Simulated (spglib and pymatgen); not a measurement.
Space group P6/mmm (No. 191); a = 4.9500 Å, b = 4.9500 Å, c = 3.5818 Å, α = 90.00°, β = 90.00°, γ = 120.00°

```csv
atom,site,symmetry,x,y,z
Ca,1a,6/mmm,0.0000,0.0000,0.0000
Hg,2d,-6m2,0.3333,0.6667,0.5000
```

Task: Expand the sites to the full conventional cell.

Result: 3 atoms, in fractional coordinates:

| atom | x | y | z |
|---|---|---|---|
| Ca | 0.0000 | 0.0000 | 0.0000 |
| Hg | 0.3333 | 0.6667 | 0.5000 |
| Hg | 0.6667 | 0.3333 | 0.5000 |

Coordinates from mp-11287 of the Materials Project (computed, not measured). (spglib and pymatgen; tolerance 0.01 Å.)
